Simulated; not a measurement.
Input file for C3H2F3, SMILES [CH]=CC(F)(F)F (connectivity only; charge and spin as stated), charge +1, multiplicity 1, PBE-D3(BJ)/def2-SVP.

Input for the program:
```yaml
crystal:
  periodic: [false, false, false]
  atoms:
    - {symbol: C, position_ang: [-0.02914438, -2.13171746, -0.00000000]}
    - {symbol: C, position_ang: [0.64265297, -1.06410333, 0.00000001]}
    - {symbol: C, position_ang: [-0.02291239, 0.41070915, -0.00000000]}
    - {symbol: F, position_ang: [-1.33147082, 0.30584010, -0.00000001]}
    - {symbol: F, position_ang: [0.40724416, 1.00279189, 1.08288610]}
    - {symbol: F, position_ang: [0.40724418, 1.00279188, -1.08288610]}
    - {symbol: H, position_ang: [-0.64262935, -3.03604894, 0.00000000]}
    - {symbol: H, position_ang: [1.75189442, -1.05609612, 0.00000001]}
basis:
  gaussian:
    orbitals: def2-SVP
hamiltonian:
  xc: pbe
  dispersion: d3bj
total_charge: 1
relax: {f_tol: 0.002, max_steps: 200}
```

Program output:

```
WARN dft: RAYON_NUM_THREADS=1 ignored (pool sized by the plan → 1); use --threads N
Functional definition: PBE
integrals: 0.04 GiB planned
1034 factors; their error is unknown
mean field: 0.23 GiB planned
mean field evaluation 1: about -11252.6308 eV, gradient 7.3e1 eV
mean field evaluation 2: about -11205.3233 eV, gradient 1.5e2 eV
mean field evaluation 4: about -11262.0139 eV, gradient 1.1e1 eV
mean field evaluation 8: about -11262.2794 eV, gradient 2.5e-1 eV
mean field evaluation 16: about -11262.2161 eV, gradient 1.8e-3 eV
mean field -11262.21613450 eV, -413.8788091387 hartree, gradient 7.0e-6 eV, S^2 0.000000; 0 other end points of the search recorded, 0 dependent functions left out
the calculation of the forces begins
reference -11262.21615452 eV, -413.8788098745 hartree; 23, 23 occupied and 71, 71 virtual orbitals, 1034 factors
relax step   1: F+E_penalty+E_count = -11262.34454509 eV  Δ(F+E_penalty+E_count) = +0.000e0 eV  max|allowed force component| = 4.428e-1 eV/Å  Δτ_max = 0.0000 Å  (32 SCF iters, accepted)
these checks for a lower state are left out or cut short: starts, cluster_reference, orbital_swaps, neighbouring_geometries, increment
integrals: 0.04 GiB planned
1034 factors; their error is unknown
mean field: 0.23 GiB planned
mean field -11262.22888895 eV, -413.8792778558 hartree, gradient 1.1e-5 eV, S^2 0.000000; 0 other end points of the search recorded, 0 dependent functions left out
the calculation of the forces begins
reference -11262.22890896 eV, -413.8792785912 hartree; 23, 23 occupied and 71, 71 virtual orbitals, 1034 factors
relax step   2: F+E_penalty+E_count = -11262.35693539 eV  Δ(F+E_penalty+E_count) = -1.239e-2 eV  max|allowed force component| = 2.215e-1 eV/Å  Δτ_max = 0.0135 Å  (34 SCF iters, accepted)
these checks for a lower state are left out or cut short: starts, cluster_reference, orbital_swaps, neighbouring_geometries, increment
integrals: 0.04 GiB planned
1034 factors; their error is unknown
mean field: 0.23 GiB planned
mean field evaluation 32: about -11262.2961 eV, gradient 4.0e-3 eV
mean field -11262.23223558 eV, -413.8794008424 hartree, gradient 1.1e-5 eV, S^2 0.000000; 0 other end points of the search recorded, 0 dependent functions left out
the calculation of the forces begins
reference -11262.23225558 eV, -413.8794015775 hartree; 23, 23 occupied and 71, 71 virtual orbitals, 1034 factors
relax step   3: F+E_penalty+E_count = -11262.36000517 eV  Δ(F+E_penalty+E_count) = -3.070e-3 eV  max|allowed force component| = 8.948e-2 eV/Å  Δτ_max = 0.0116 Å  (34 SCF iters, accepted)
these checks for a lower state are left out or cut short: starts, cluster_reference, orbital_swaps, neighbouring_geometries, increment
integrals: 0.04 GiB planned
1034 factors; their error is unknown
mean field: 0.23 GiB planned
mean field -11262.23295754 eV, -413.8794273737 hartree, gradient 1.1e-5 eV, S^2 0.000000; 0 other end points of the search recorded, 0 dependent functions left out
the calculation of the forces begins
reference -11262.23297755 eV, -413.8794281091 hartree; 23, 23 occupied and 71, 71 virtual orbitals, 1034 factors
relax step   4: F+E_penalty+E_count = -11262.36067514 eV  Δ(F+E_penalty+E_count) = -6.700e-4 eV  max|allowed force component| = 9.816e-2 eV/Å  Δτ_max = 0.0061 Å  (34 SCF iters, accepted)
these checks for a lower state are left out or cut short: starts, cluster_reference, orbital_swaps, neighbouring_geometries, increment
integrals: 0.04 GiB planned
1034 factors; their error is unknown
mean field: 0.23 GiB planned
mean field -11262.23357091 eV, -413.8794499147 hartree, gradient 1.1e-5 eV, S^2 0.000000; 0 other end points of the search recorded, 0 dependent functions left out
the calculation of the forces begins
reference -11262.23359093 eV, -413.8794506506 hartree; 23, 23 occupied and 71, 71 virtual orbitals, 1034 factors
relax step   5: F+E_penalty+E_count = -11262.36131852 eV  Δ(F+E_penalty+E_count) = -6.434e-4 eV  max|allowed force component| = 6.961e-2 eV/Å  Δτ_max = 0.0104 Å  (34 SCF iters, accepted)
these checks for a lower state are left out or cut short: starts, cluster_reference, orbital_swaps, neighbouring_geometries, increment
integrals: 0.04 GiB planned
1034 factors; their error is unknown
mean field: 0.23 GiB planned
mean field -11262.23380206 eV, -413.8794584094 hartree, gradient 1.1e-5 eV, S^2 0.000000; 0 other end points of the search recorded, 0 dependent functions left out
the calculation of the forces begins
reference -11262.23382211 eV, -413.8794591461 hartree; 23, 23 occupied and 71, 71 virtual orbitals, 1034 factors
relax step   6: F+E_penalty+E_count = -11262.36162278 eV  Δ(F+E_penalty+E_count) = -3.043e-4 eV  max|allowed force component| = 4.916e-2 eV/Å  Δτ_max = 0.0097 Å  (33 SCF iters, accepted)
these checks for a lower state are left out or cut short: starts, cluster_reference, orbital_swaps, neighbouring_geometries, increment
integrals: 0.04 GiB planned
1034 factors; their error is unknown
mean field: 0.23 GiB planned
mean field evaluation 64: about -11262.2964 eV, gradient 3.6e-3 eV
mean field -11262.23394240 eV, -413.8794635669 hartree, gradient 1.1e-5 eV, S^2 0.000000; 0 other end points of the search recorded, 0 dependent functions left out
the calculation of the forces begins
reference -11262.23396247 eV, -413.8794643043 hartree; 23, 23 occupied and 71, 71 virtual orbitals, 1034 factors
relax step   7: F+E_penalty+E_count = -11262.36195367 eV  Δ(F+E_penalty+E_count) = -3.309e-4 eV  max|allowed force component| = 2.350e-2 eV/Å  Δτ_max = 0.0211 Å  (34 SCF iters, accepted)
these checks for a lower state are left out or cut short: starts, cluster_reference, orbital_swaps, neighbouring_geometries, increment
integrals: 0.04 GiB planned
1034 factors; their error is unknown
mean field: 0.23 GiB planned
mean field -11262.23391931 eV, -413.8794627185 hartree, gradient 1.1e-5 eV, S^2 0.000000; 0 other end points of the search recorded, 0 dependent functions left out
the calculation of the forces begins
reference -11262.23393940 eV, -413.8794634566 hartree; 23, 23 occupied and 71, 71 virtual orbitals, 1034 factors
relax step   8: F+E_penalty+E_count = -11262.36199264 eV  Δ(F+E_penalty+E_count) = -3.897e-5 eV  max|allowed force component| = 2.756e-2 eV/Å  Δτ_max = 0.0075 Å  (33 SCF iters, accepted)
these checks for a lower state are left out or cut short: starts, cluster_reference, orbital_swaps, neighbouring_geometries, increment
integrals: 0.04 GiB planned
1034 factors; their error is unknown
mean field: 0.23 GiB planned
mean field -11262.23393843 eV, -413.8794634209 hartree, gradient 1.1e-5 eV, S^2 0.000000; 0 other end points of the search recorded, 0 dependent functions left out
the calculation of the forces begins
reference -11262.23395852 eV, -413.8794641591 hartree; 23, 23 occupied and 71, 71 virtual orbitals, 1034 factors
relax step   9: F+E_penalty+E_count = -11262.36202682 eV  Δ(F+E_penalty+E_count) = -3.419e-5 eV  max|allowed force component| = 1.356e-2 eV/Å  Δτ_max = 0.0033 Å  (33 SCF iters, accepted)
these checks for a lower state are left out or cut short: starts, cluster_reference, orbital_swaps, neighbouring_geometries, increment
integrals: 0.04 GiB planned
1034 factors; their error is unknown
mean field: 0.23 GiB planned
mean field -11262.23394740 eV, -413.8794637505 hartree, gradient 1.3e-5 eV, S^2 0.000000; 0 other end points of the search recorded, 0 dependent functions left out
the calculation of the forces begins
reference -11262.23396748 eV, -413.8794644885 hartree; 23, 23 occupied and 71, 71 virtual orbitals, 1034 factors
relax step  10: F+E_penalty+E_count = -11262.36204005 eV  Δ(F+E_penalty+E_count) = -1.323e-5 eV  max|allowed force component| = 1.981e-3 eV/Å  Δτ_max = 0.0014 Å  (24 SCF iters, accepted)
integrals: 0.04 GiB planned
1034 factors; their error is unknown
mean field: 0.23 GiB planned
mean field evaluation 96: about -11252.8197 eV, gradient 7.3e1 eV
mean field -11262.23394740 eV, -413.8794637505 hartree, gradient 1.3e-5 eV, S^2 0.000000; 1 other end points of the search recorded, 0 dependent functions left out
the calculation of the forces begins
reference -11262.23396748 eV, -413.8794644885 hartree; 23, 23 occupied and 71, 71 virtual orbitals, 1034 factors
Total energy: -11262.36206013 eV, -413.8841718067 hartree
Atom 0 at    -0.022822    -2.146222    -0.000000 Å, force     0.001347    -0.001981     0.000000 eV/Å
Atom 1 at     0.667285    -1.086182    -0.000000 Å, force    -0.001269     0.000589    -0.000000 eV/Å
Atom 2 at    -0.033145     0.413997    -0.000000 Å, force     0.000147    -0.000890     0.000000 eV/Å
Atom 3 at    -1.343551     0.303290     0.000000 Å, force     0.000593     0.001303     0.000000 eV/Å
Atom 4 at     0.409011     0.995666     1.091808 Å, force    -0.000795     0.000492     0.000082 eV/Å
Atom 5 at     0.409010     0.995668    -1.091808 Å, force    -0.000795     0.000492    -0.000082 eV/Å
Atom 6 at    -0.681896    -3.025778     0.000000 Å, force    -0.000298     0.000875    -0.000000 eV/Å
Atom 7 at     1.778987    -1.016271     0.000001 Å, force     0.001069    -0.000879     0.000000 eV/Å
Dipole moment:     0.245884    -1.345865     0.000000 e Å
```

The run converged.

Cost: about 16 core-seconds (a rough figure).
